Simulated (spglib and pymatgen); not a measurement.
Space group Fd-3m, origin choice 1 (No. 227); a = b = c = 6.549 Å, α = β = γ = 90.00°

```json
[
 {"atom": "Be", "site": "16c", "symmetry": ".-3m", "x": "0.1250", "y": "0.1250", "z": "0.1250"},
 {"atom": "Nb", "site": "8b", "symmetry": "-43m", "x": "0.5000", "y": "0.5000", "z": "0.5000"}
]
```

Task: Describe the stacking of atomic layers parallel to (111) and the surface mesh of an ideal cut.

Result: Surface mesh 4.631 Å × 4.631 Å, angle 120.0°, area 18.57 Å². The stacking repeats (up to a lateral shift) every 3.781 Å. Layers (atoms within 0.1 Å grouped), per mesh:

| layer | height (Å) | atoms | gap to next (Å) |
|---|---|---|---|
| 1 | 0.00 | Be3 | 1.42 |
| 2 | 1.42 | Nb | 0.47 |
| 3 | 1.89 | Be | 0.47 |
| 4 | 2.36 | Nb | 1.42 |

Structure: Materials Project mp-2028, relaxed with DFT. By spglib and pymatgen, symprec 0.01 Å.
